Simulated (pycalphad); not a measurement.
An equivalent pycalphad script:

```python
from pycalphad import Database, equilibrium, calculate, variables as v
import numpy as np
db = Database('COST507.tdb')
comps = ['TI', 'MN', 'VA']
phases = ['ALPHA_TIMN', 'BCC_A2', 'BETA_TIMN', 'CBCC_A12', 'CUB_A13', 'FCC_A1', 'HCP_A3', 'LAVES_C14', 'LIQUID', 'MN3TI', 'MN4TI']
eq = equilibrium(db, comps, phases, {v.X('MN'): 0.0542, v.T: np.arange(2150, 499, -40), v.P: 101325, v.N: 1}, output=['HM', 'SM'])
```

Source of the numbers: pycalphad with the COST 507 light-alloy database (1999); pressure 1 atm. The data set is of 1999 and partly superseded. Phase fractions are per mole of atoms. Kinetics are ignored, which matters at the lower temperatures.

Results at three of the temperatures:

```
T = 1470.00 K, P = 101325 Pa, N = 1 mol of atoms
G = -82279 J/mol, H = 38878 J/mol, S = 82.42 J/(mol K)  (SER reference)
chemical potentials (J/mol): Ti -80415, Mn -114802
phase             fraction      x(Ti)      x(Mn)
BCC_A2              1.0000     0.9458     0.0542
```

```
T = 1230.00 K, P = 101325 Pa, N = 1 mol of atoms
G = -63154 J/mol, H = 31369 J/mol, S = 76.85 J/(mol K)  (SER reference)
chemical potentials (J/mol): Ti -61475, Mn -92453
phase             fraction      x(Ti)      x(Mn)
BCC_A2              1.0000     0.9458     0.0542
```

```
T = 1190.00 K, P = 101325 Pa, N = 1 mol of atoms
G = -60100 J/mol, H = 30159 J/mol, S = 75.85 J/(mol K)  (SER reference)
chemical potentials (J/mol): Ti -58449, Mn -88914
phase             fraction      x(Ti)      x(Mn)
BCC_A2              1.0000     0.9458     0.0542
```

Changes of the phase set, refined by bisection:

| T (K) | phases above | phases below |
|---|---|---|
| 1871.4 | LIQUID | BCC_A2 + LIQUID |
| 1790.0 | BCC_A2 + LIQUID | BCC_A2 |
| 1038.9 | BCC_A2 | BCC_A2 + HCP_A3 |
| 827.6 | BCC_A2 + HCP_A3 | ALPHA_TIMN + HCP_A3 |

Database names, with the compositions (at.%) that they take in these runs: ALPHA_TIMN: Ti 50 Mn 50. BCC_A2 is bcc; HCP_A3 is hcp.
